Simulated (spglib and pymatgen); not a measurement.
**SbTePd structure problem**

Space group P2₁3 (No. 198); a = 6.6066 Å, b = 6.6066 Å, c = 6.6066 Å, α = 90.00°, β = 90.00°, γ = 90.00°

```csv
atom,site,symmetry,x,y,z
Sb,4a,.3.,0.6265,0.6265,0.6265
Te,4a,.3.,0.3750,0.3750,0.3750
Pd,4a,.3.,0.0043,0.0043,0.0043
```

Problem. List the strongest reflections for Cu Kα radiation (λ = 1.54184 Å).

Solution. Simulated powder pattern, Cu Kα, λ = 1.54184 Å (kinematic, ideal powder, no thermal factors, no anomalous dispersion; the 30 strongest lines at most, above 1 %, up to 2θ = 90°):

| 2θ (°) | I/Imax (%) | hkl |
|---|---|---|
| 23.32 | 2.8 | (111) |
| 26.99 | 26 | (200) |
| 30.25 | 100 | (210)+(201) |
| 33.22 | 77 | (211) |
| 38.54 | 21 | (220) |
| 45.54 | 81 | (311) |
| 47.69 | 7.2 | (222) |
| 49.76 | 24 | (302)+(320) |
| 51.78 | 43 | (312)+(321) |
| 55.65 | 5.5 | (400) |
| 62.91 | 9.4 | (420)+(402) |
| 64.65 | 22 | (421)+(412) |
| 66.37 | 10 | (332) |
| 69.73 | 6.5 | (422) |
| 74.65 | 23 | (511)+(333) |
| 77.86 | 19 | (423)+(502) |
| 79.46 | 12 | (521)+(512) |
| 82.61 | 23 | (440) |
| 88.88 | 4.3 | (442)+(600) |

The structure is the DFT-relaxed one (GGA, GGA+U or r2SCAN) of Materials Project entry mp-10850. Worked out with spglib and pymatgen to 0.01 Å.
